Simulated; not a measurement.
## 1T-MnBrI monolayer in a perpendicular field

Wanted: the out-of-plane response of the 1T-MnBrI monolayer. A positive field points along +c.

Main program and level: unnamed code; plane-wave DFT, PBE-D3(BJ), built-in PAW (set soft_1); PAW set soft_1.

Report form: the programs' logs are mostly left out.

## (1) The structure

The cell holds 3 atoms: 1 I, 1 Mn and 1 Br. Cell: a = 3.666 Å, b = 3.666 Å, c = 37.230 Å, α = 90.0°, β = 90.0°, γ = 120.0°. Vacuum lies along c.

## (2) Relaxation

The starting cell is a guess, so the in-plane lattice and the atoms are relaxed first, with the slab cut off from its images along the normal.

File input.yaml:

```yaml
crystal:
  lattice:
    - [3.666403, 0.0, 0.0]
    - [-1.8332015, 3.1751981385, 0.0]
    - [0.0, 0.0, 37.2295020318]
  atoms:
    - { symbol: I, position: [0.6666666667, 0.3333333333, 0.4579701331] }
    - { symbol: Mn, position: [0.0, 0.0, 0.5042978787], spin: 4.0 }
    - { symbol: Br, position: [0.3333333333, 0.6666666667, 0.5420298669] }
  periodic: [true, true, false]
magnetization:
  spin_polarized: true
kpoints:
  mp_grid: { grid: [12, 12, 1] }
hamiltonian:
  xc: pbe
  dispersion: d3bj
  pseudopotentials: { kind: paw, paw: { folder: soft_1 } }
scf:
  occupations: { method: fermi_dirac, width: 0.05 }
  convergence: { dr2_threshold: 1.0e-09 }
relax:
  f_tol: 0.004
  max_steps: 90
  cell: {}
output:
  write_potential: true
  write_density: true
  volumetric_format: npy
```

Run with:

```bash
$ dft run input.yaml --threads 4 --pin off --max-ram 6144MiB --backend cpu --events-out ev --progress --plain --runs-dir out
```

Wall time 1.8 min (4 threads of Intel Xeon Platinum 8375C at 2.90GHz (Ice Lake), shared host); peak memory 1.1 GiB; 7.1 min of CPU time.

Step by step:

| step | energy less that of the first step (eV) | largest force component (eV/Å) | volume (Å³) |
| --- | --- | --- | --- |
| 1 | 0.0000 | 1.6546 | 433.41 |
| 2 | -0.3843 | 0.6629 | 452.65 |
| 3 | -0.5309 | 0.2419 | 484.68 |
| 4 | -0.5483 | 0.1100 | 499.60 |
| 5 | -0.5502 | 0.0526 | 504.14 |
| 6 | -0.5505 | 0.0042 | 504.81 |
| 7 | -0.5505 | 0.0002 | 504.87 |
| 8* | -0.5558 | 0.0022 | 504.87 |
| 9 | -0.5558 | 0.0003 | 506.02 |
| 10* | -0.5559 | 0.0003 | 506.02 |

Relaxation steps marked * repeat the geometry before them on a plane-wave basis chosen anew for their cell, so energy and pressure can jump there.

The run keeps the 6 symmetry operations that it works with, so distortions that break them were not tested.

```
cell as run  before  after  change
      a (Å)   3.666  3.962  +8.1 %
      b (Å)   3.666  3.962  +8.1 %
```

The atoms that moved most (Å, along periodic axes as changes of fractional coordinates times the final cell, across vacuum about the mean position):

```
atom     dx     dy      dz  length
 Br3  0.000  0.000   0.032   0.032
  I1  0.000  0.000  -0.018   0.018
 Mn2  0.000  0.000  -0.014   0.014
```

The relaxed structure:

```cif
data_structure
_symmetry_space_group_name_H-M 'P 1'
_symmetry_Int_Tables_number 1
_cell_length_a 3.9616
_cell_length_b 3.9616
_cell_length_c 37.2295
_cell_angle_alpha 90.000
_cell_angle_beta 90.000
_cell_angle_gamma 120.000
_cell_volume 506.02
loop_
_atom_site_label
_atom_site_type_symbol
_atom_site_fract_x
_atom_site_fract_y
_atom_site_fract_z
_atom_site_occupancy
I1 I 0.66667 0.33333 0.45749 1
Mn2 Mn 0.00000 0.00000 0.50392 1
Br3 Br 0.33333 0.66667 0.54289 1
```

This step gave:

- total moment: 5.000 μB
- site moments: 0.1181, 4.393, 0.1012 μB

Site moment by atom:

| atom | site moment (μB) |
| --- | --- |
| I1 | 0.12 |
| Mn2 | 4.39 |
| Br3 | 0.10 |

The lattice constant a goes from 3.666 to 3.962 Å.

## (3) Atoms held, field 0

A sawtooth potential applies the field, turning back in the middle of the vacuum. With the dipole correction the typed value is the field outside the slab. The induced dipole is small, so the SCF threshold is tight.

The cell differs from the one that the last finished run ended in (c 37.230 → 21.180 Å).

File input.yaml:

```yaml
crystal:
  lattice:
    - [3.9616256921, 0.0, 0.0]
    - [-1.980812846, 3.4308684896, 0.0]
    - [0.0, 0.0, 21.1795174324]
  atoms:
    - { symbol: I, position: [0.6666666667, 0.3333333333, 0.4249388603], spin: 0.12 }
    - { symbol: Mn, position: [0.0, 0.0, 0.506551047], spin: 4.39 }
    - { symbol: Br, position: [0.3333333333, 0.6666666667, 0.5750611397], spin: 0.1 }
magnetization:
  spin_polarized: true
kpoints:
  mp_grid: { grid: [18, 18, 1] }
  band_path:
    path: [[0, 0, 0], [0.5, 0, 0], [0.33333333, 0.33333333, 0], [0, 0, 0]]
    npoints: 16
hamiltonian:
  xc: pbe
  dispersion: d3bj
  pseudopotentials: { kind: paw, paw: { folder: soft_1 } }
scf:
  occupations: { method: fermi_dirac, width: 0.02585 }
  convergence: { dr2_threshold: 1.0e-10 }
efield:
  axis: 3
  dipole_correction: true
  ramp_position: 0.97
  ramp_width: 0.06
  amplitude: 0
output:
  dos: { projected: true, e_range: [-6, 5] }
  write_potential: true
  write_density: true
  volumetric_format: npy
  elf: true
```

Wall time 22 s (4 threads); peak memory 1 GiB.

This step gave:

| Item | Value |
| --- | --- |
| gap on the k-mesh | 1.085 eV |
| dipole along the normal | -0.01535 e·Å |
| gap along the path | 1.085 eV |
| step between the vacuum levels | 0.2043 eV |
| ionisation energy, upper face | 5.514 eV |
| electron affinity, upper face | 4.429 eV |
| ionisation energy, lower face | 5.310 eV |
| gap, the smaller of path and mesh | 1.085 eV |

Running mean over a fixed 2.5 Å (it still follows the layers) of the planar mean; the ramp of the sawtooth is left out. Table of electron's electrostatic potential energy less the Fermi level by z:

z (Å), electron's electrostatic potential energy less the Fermi level (eV) and a bar from the least value:
```
      3.0       4.78 #############################
      3.5       4.78 #############################
      4.0       4.78 #############################
      4.5       4.78 #############################
      5.0       4.78 #############################
      5.5       4.77 #############################
      6.0       4.73 #############################
      6.5       4.58 #############################
      7.0       3.88 ###########################
      7.5       2.01 ######################
      8.0      -0.19 ################
      8.5      -2.29 ###########
      9.0      -3.85 #######
      9.5      -5.66 ##
     10.0      -6.26 
     10.5      -5.99 #
     11.0      -6.22 #
     11.5      -6.44 
     12.0      -4.60 #####
     12.5      -2.22 ###########
     13.0      -0.28 ################
     13.5       2.12 ######################
     14.0       4.10 ############################
     14.5       4.80 ##############################
     15.0       4.94 ##############################
     15.5       4.97 ##############################
     16.0       4.98 ##############################
     16.5       4.98 ##############################
     17.0       4.98 ##############################
     17.5       4.98 ##############################
     18.0       4.98 ##############################
```

The density of states has structure finer than the step of the table below, so its rows give means over 0.25 eV, whole bins alone (the curve runs from -6 to 2.55 eV). Peaks (eV: height): total -4.870: 9.34, -4.320: 14.2, -4.040: 8.40, -3.380: 13.7, -2.580: 11.3, 1.330: 12.8, 1.640: 9.42; up -4.870: 7.50, -4.320: 13.2, -4.040: 7.48, -3.050: 6.67, -2.970: 7.52, -2.580: 9.08, -1.070: 7.80; down -3.380: 9.21, -2.750: 5.11, 0.860: 5.09, 1.330: 12.8, 1.640: 9.42, 1.800: 5.27, 1.970: 5.30.

Density of states against energy, zero at the Fermi level of the run, which the smearing sets inside the gap; means over each step; values in states/eV a cell:

```csv
energy (eV),total,up,down
-5.75,0.496,0.496,0
-5.50,1.20,1.20,0
-5.25,2.56,2.00,0.565
-5.00,2.31,0.904,1.40
-4.75,5.17,3.08,2.09
-4.50,3.43,1.45,1.98
-4.25,5.45,4.37,1.08
-4.00,3.59,2.68,0.903
-3.75,2.32,1.28,1.04
-3.50,5.38,2.40,2.98
-3.25,5.72,2.75,2.96
-3.00,5.43,4.48,0.949
-2.75,6.01,3.37,2.64
-2.50,5.89,3.29,2.60
-2.25,3.16,1.82,1.34
-2.00,1.12,0.485,0.635
-1.75,0.475,0,0.475
-1.50,1.35,1.11,0.244
-1.25,2.35,2.35,0
-1.00,2.92,2.92,0
-0.75,1.19,1.19,0
-0.50,0.198,0.198,0
-0.25,0,0,0
0.00,0,0,0
0.25,0,0,0
0.50,0.369,0,0.369
0.75,2.25,0,2.25
1.00,2.58,0,2.58
1.25,6.20,0,6.20
1.50,0.611,0,0.611
1.75,4.49,0,4.49
2.00,2.52,0,2.52
2.25,0.0174,0.0174,0
```

Projected DOS per atom over height of the atomic layer and energy from the Fermi level. Layers: I Mn Br from below.

Ten even steps from '_' (0.00 states/eV) to '@' (4.94 states/eV), each cell a mean:
```
______
__==__
__--__
__@@__
__==__
______
______
______
..____
::::..
....__
..____
--..::
====::
::**..
----++
....::
::--==
::..--
....--
____..
______
```
Columns: height of the atomic layer (Å) from 9 to 12.2 (not evenly spaced); rows upwards: energy from the Fermi level (eV) from -5.96 to 2.5.

Projected DOS per atom, spin up over height of the atomic layer and energy from the Fermi level. Layers: I Mn Br from below.

Ten even steps from '_' (0.00 states/eV) to '@' (2.90 states/eV), each cell a mean:
```
______
______
______
______
______
______
______
______
::..__
----..
....__
______
..::::
::##::
..@@..
::==..
..::__
::**==
..::::
....::
....::
______
```
Columns: height of the atomic layer (Å) from 9 to 12.2 (not evenly spaced); rows upwards: energy from the Fermi level (eV) from -5.96 to 2.5.

Projected DOS per atom, spin down over height of the atomic layer and energy from the Fermi level. Layers: I Mn Br from below.

Ten even steps from '0' (0.00 states/eV) to '9' (4.94 states/eV), each cell a mean:
```
000
040
030
090
040
000
000
000
000
000
000
000
200
300
101
104
001
001
102
001
000
000
```
Columns: height of the atomic layer (Å) from 9 to 12.2 (not evenly spaced); rows upwards: energy from the Fermi level (eV) from -5.96 to 2.5.

Deep bands are left out, so band numbers here count from the lowest band kept and differ from the log's. The electronic bands at the labelled points (eV, zero at the Fermi level of the run, which the smearing sets inside the gap; # counts the bands kept):

```csv
point,up #8,up #9,up #10,up #11,down #5,down #7,down #8,down #9
Γ,-2.02,-2.02,-0.53,-0.53,-1.45,0.86,0.86,1.01
halfway,-2.40,-2.28,-1.46,-0.77,-2.41,0.72,1.20,1.30
M,-2.94,-2.83,-1.06,-0.85,-2.81,0.55,1.29,1.34
halfway,-2.83,-2.64,-1.30,-1.04,-2.90,0.86,1.26,1.32
K,-2.73,-2.64,-1.51,-1.09,-3.09,1.10,1.20,1.32
halfway,-2.56,-2.25,-1.31,-1.11,-2.45,0.94,1.06,1.35
Γ,-2.02,-2.02,-0.53,-0.53,-1.45,0.86,0.86,1.01
```

Spin density in the ca plane at fractional y = 0.000, with atoms of Mn within 0.2 Å of it.

Values in e/Å³, 6 rows by 16 columns, each cell a mean:
```
0.0 0.0 0.0 0.0 0.0 0.0 0.3 2.5 0.2 0.0 0.0 0.0 0.0 0.0 0.0 0.0
0.0 0.0 0.0 0.0 0.0 0.0 0.0 0.1 0.0 0.0 0.0 0.0 0.0 0.0 0.0 0.0
0.0 0.0 0.0 0.0 0.0 0.0 0.0 0.0 0.0 0.0 0.0 0.0 0.0 0.0 0.0 0.0
0.0 0.0 0.0 0.0 0.0 0.0 0.0 0.0 0.0 0.0 0.0 0.0 0.0 0.0 0.0 0.0
0.0 0.0 0.0 0.0 0.0 0.0 0.1 0.3 0.0 0.0 0.0 0.0 0.0 0.0 0.0 0.0
0.0 0.0 0.0 0.0 0.0 0.0 0.4 4.1 0.2 0.0 0.0 0.0 0.0 0.0 0.0 0.0
```
Columns run along c (16.0 Å, from fractional 0.16 to 0.92 of the cell), rows up along a (4.0 Å). Atoms in or near the plane, at fractional coordinates: Mn at (0.51, 0.00).

Valence density in the ca plane at fractional y = 0.000, with atoms of Mn within 0.2 Å of it. It is the smooth field of the valence electrons, not physical close to the nuclei.

Ten steps, logarithmic in the rise over the least value, from '0' (0 e/Å³) to '9' (25 e/Å³), each cell a mean:
```
00000000000000000147973100000000000000000000
00000000000000000124531000000000000000000000
00000000000000011111111110000000000000000000
00000000000001111110001111000000000000000000
00000000000001122110001111100000000000000000
00000000000001111110001111000000000000000000
00000000000000111110001111000000000000000000
00000000000000001112221000000000000000000000
00000000000000000136762100000000000000000000
00000000000000000158984100000000000000000000
```
Columns run along c (16.0 Å, from fractional 0.16 to 0.92 of the cell), rows up along a (4.0 Å). Atoms in or near the plane, at fractional coordinates: Mn at (0.51, 0.00).

ELF in the ca plane at fractional y = 0.000, with atoms of Mn within 0.2 Å of it. It is the smooth field of the valence electrons, not physical close to the nuclei.

Ten even steps from '0' (0.00) to '9' (0.77), each cell a mean:
```
00000000000000000000112688521000000000000000
00000000000000000123321344212210000000000000
00000000000000013577763111246653100000000000
00000000000000136899986311479986420000000000
00000000000000257999997412589998521000000000
00000000000000247999997312589997521000000000
00000000000000125788885211368875310000000000
00000000000000001345542222123431000000000000
00000000000000000011212566411100000000000000
00000000000000000000113799621000000000000000
```
Columns run along c (16.0 Å, from fractional 0.09 to 0.84 of the cell), rows up along a (4.0 Å). Atoms in or near the plane, at fractional coordinates: Mn at (0.51, 0.00).

The gap is 1.09 eV, with the valence edge 5.51 eV and the conduction edge 4.43 eV under the upper vacuum level. Spin-orbit coupling, left out in this run, matters for the bands of elements this heavy.

## (4) Atoms held, field 0.1 V/Å

Changes to input.yaml since step 3:

```diff
@@ -26,7 +26,6 @@
   dipole_correction: true
-  ramp_position: 0.97
-  ramp_width: 0.06
-  amplitude: 0
+  ramp_position: 0.9292
+  ramp_width: 0.1416
+  amplitude: 0.1
 output:
-  dos: { projected: true, e_range: [-6, 5] }
   write_potential: true
@@ -34,2 +33 @@
   volumetric_format: npy
-  elf: true
```

It took 22 s on 4 threads; peak memory 1 GiB; 86 s of CPU time.

The dipole is 0.0222 e·Å, 0.0376 e·Å from its value without field, and the gap 1.096 eV.

## (5) Atoms held, field -0.1 V/Å

Changes to input.yaml since step 4:

```diff
@@ -28,3 +28,3 @@
   ramp_width: 0.1416
-  amplitude: 0.1
+  amplitude: -0.1
 output:
```

Wall time 23 s (4 threads); peak memory 1 GiB.

The dipole is -0.0529 e·Å, -0.0376 e·Å from its value without field, and the gap 1.074 eV.

## (6) Response, atoms held

This step: plane-wave DFT, PBE-D3(BJ), built-in PAW (set soft_1); response to a field along the normal, atoms held; PAW set soft_1.

The dipoles give the slope, and the difference of two potentials shows where the field is screened.

Numbers from this step:

```yaml
equivalent_conductor_thickness_p_eps_0ae: 5.001 Å
distance_between_the_outer_atoms: 3.180 Å
```

Table of dipole of the cell by applied field:

```csv
applied field (V/Å),dipole of the cell (e·Å)
-0.1000,-0.0529
0.0000,-0.0153
0.1000,0.0222
```

The total moment stays at 5 μB for applied field from -0.1 to 0.1 V/Å.

Local field over the applied field, running mean. From the potentials at -0.1 and 0.1 V/Å; running mean over 2.5 Å. Local field over applied field against z:

```csv
z (Å),local field over applied field
4.5,0.998
5.0,0.995
5.5,0.985
6.0,0.957
6.5,0.891
7.0,0.769
7.5,0.606
8.0,0.429
8.5,0.264
9.0,0.151
9.5,0.115
10.0,0.120
10.5,0.132
11.0,0.148
11.5,0.169
12.0,0.213
12.5,0.314
13.0,0.467
13.5,0.634
14.0,0.790
14.5,0.905
15.0,0.964
15.5,0.988
16.0,0.996
16.5,0.999
17.0,1.000
```

Electrons, planar mean, per unit field. Induced electron density against z:

z (Å), induced electron density (e/Å³ per V/Å) and a bar from the least value:
```
     4.12    0.00000 ###############
     4.56    0.00001 ###############
     5.00    0.00002 ################
     5.44    0.00006 ################
     5.88    0.00016 ################
     6.32    0.00039 #################
     6.77    0.00092 ####################
     7.21    0.00195 ########################
     7.65    0.00325 ##############################
     8.09    0.00311 #############################
     8.53    0.00134 #####################
     8.97    0.00086 ###################
     9.41   -0.00001 ###############
     9.85   -0.00104 ###########
    10.30   -0.00126 ##########
    10.88    0.00052 ##################
    11.33    0.00106 ####################
    11.77   -0.00013 ###############
    12.21   -0.00086 ############
    12.65   -0.00192 #######
    13.09   -0.00346 
    13.53   -0.00264 ####
    13.97   -0.00133 ##########
    14.41   -0.00056 #############
    14.86   -0.00022 ##############
    15.30   -0.00008 ###############
    15.74   -0.00003 ###############
    16.18   -0.00001 ###############
    16.62    0.00000 ###############
    17.06    0.00000 ###############
```

By hand: between -0.1 and 0.1 V/Å the dipole changes by 0.07513 e·Å, a slope of 0.3757 e·Å²/V. A perfect conductor of thickness t has p = ε₀AEt, so t = 180.95 × 0.3757 / 13.592 = 5.00 Å (e/ε₀ = 180.95 V·Å, A in Å²).

The induced dipole is that of a conductor 5.00 Å thick.

## (7) Outcome

```json
{"gap without field": "1.09 eV", "ionisation energy, upper face": "5.51 eV", "electron affinity, upper face": "4.43 eV", "step between the vacuum levels": "0.204 eV", "equivalent conductor thickness, atoms held": "5.00 Å"}
```

The induced dipole equals that of a perfect conductor 5.00 Å thick, while the outer atoms lie 3.18 Å apart; an out-of-plane ε follows only once a thickness t is chosen, by 1 − 1/ε = 5.00 Å / t. The two faces differ: the vacuum level above lies 0.20 eV higher than the one below. The gap goes from 1.09 eV to 1.07 eV at -0.1 V/Å. Semilocal functionals give gaps that are too small, and excitons are not included. The magnetic order is the one reached from the typed start; other orders were not compared. Spin-orbit coupling is left out, which matters for the bands of elements this heavy.

[Logs are printed without paths, hosts, clocks, repeated set-up lines and the standing remarks that a program may print on its own settings, such as how far it seeks lower states.]

[Hosts, paths, dates, database ids (printed as entryN), source tags and the programs' standing remarks are cut or masked in the printed files.]

[Maps of the electrostatic potential energy from the program leave out the sawtooth potential of an applied field or a dipole correction, so their vacuum need not be flat; planar profiles and work functions include it.]
